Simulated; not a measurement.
Input and output of a self-consistent single point for MgO (P1, 2 atoms in the cell) (unnamed code).

Level of theory: LDA (PW92), default PAW files made with PBE (plane waves; the unnamed code).

```
MgO
1.0
    0.00000     2.09700     2.09700
    2.09700     0.00000     2.09700
    2.09700     2.09700     0.00000
Mg O
1 1
Direct
  0.00189   0.99238   0.00679
  0.49811   0.50762   0.49321
```

Reference input (self-consistent single point, DFT, PBE, plane waves, default PAW files): kpoints.mp_grid.grid = 11 11 11; hamiltonian.xc = pbe; hamiltonian.pseudopotentials = {kind: paw} (the program's default PAW files); scf.occupations.method = fixed. This run's input differs from it in these lines:

Input for the unnamed code:
```diff
@@ -12,3 +12,3 @@
 hamiltonian:
-  xc: pbe
+  xc: lda
   pseudopotentials:
```

The program printed (abridged):

```
SCF iter   1: F=—  HF=-2460.072133 eV  |F-HF|=—  |Δ(HF+E_count)|=         —  Δρ=1.75e-2  dr2=4.53e-2  ethr=1.77e-3  ⟨swp⟩=4.7  Hψ=42124  notcnv=0  defer=1069
all-band conjugate gradients solve this SCF's bands
preconditioner: auto → none
SCF iter   2: F=—  HF=-2460.057770 eV  |F-HF|=—  |Δ(HF+E_count)|=   1.44e-2  Δρ=8.98e-3  dr2=7.88e-3  ethr=2.83e-4  ⟨swp⟩=2.5  Hψ=16676  notcnv=0  defer=1330
SCF iter   3: F=—  HF=-2460.054943 eV  |F-HF|=—  |Δ(HF+E_count)|=   2.83e-3  Δρ=1.94e-3  dr2=3.83e-4  ethr=4.92e-5  ⟨swp⟩=2.0  Hψ=11707  notcnv=0  defer=1332
SCF iter   4: F=—  HF=-2460.054717 eV  |F-HF|=—  |Δ(HF+E_count)|=   2.26e-4  Δρ=3.99e-4  dr2=1.32e-5  ethr=2.39e-6  ⟨swp⟩=2.0  Hψ=14050  notcnv=0  defer=1318
SCF iter   5: F=—  HF=-2460.054712 eV  |F-HF|=—  |Δ(HF+E_count)|=   5.43e-6  Δρ=2.15e-5  dr2=5.48e-8  ethr=8.24e-8  ⟨swp⟩=2.0  Hψ=12581  notcnv=0
SCF iter   6: F=-2460.054712 eV  HF=-2460.054712 eV  |F-HF|=7.64e-11  |Δ(HF+E_count)|=   1.57e-8  Δρ=2.57e-6  dr2=5.66e-10  ethr=3.43e-10  ⟨swp⟩=3.9  Hψ=38405  notcnv=0
SCF 1 converged in 6 iterations: F = -2460.054712 eV  dr2 = 5.66e-10
Free energy (F): -2460.054712 eV
Internal energy: -2460.054712 eV  (E = F + TS)
E sigma→0 (E₀):  -2460.054712 eV
Fermi energy:    7.920315 eV
--- Forces (eV/Å), atoms counted from 1 ---
  atom   1  Mg     0.01824979    -0.19235602     0.12594141
  atom   2  O     -0.01824959     0.19235488    -0.12594064
--- Stress (GPa, compression-positive) ---
       -4.144438       0.006906      -0.004544
        0.006906      -3.669287       0.047627
       -0.004544       0.047627      -3.940044
  P = ⅓ Tr σ = -3.9179 GPa (-39.179 kbar)
  The stress holds the Pulay correction. Without it, at fixed plane waves, as pw.x and ABINIT print it: P = -4.7578 GPa
```

The run converged in 6 iterations. Against the reference run the pressure goes from 7.10 to -3.92 GPa, the largest force goes from 0.255 to 0.231 eV/Å and the gap on the mesh goes from 4.868 to 4.782 eV.

The starting cell comes from a database of computed structures (which also holds hypothetical and non-ambient phases and stackings), without a prior relaxation at this level. Its atoms were displaced at random from the sites of space group no. 225. With a pressure of about -4 GPa the cell is away from its equilibrium volume at this level. The unnamed code's pressure includes its estimate of the finite-basis (Pulay) stress. Without the estimate this run gives -4.76 GPa.
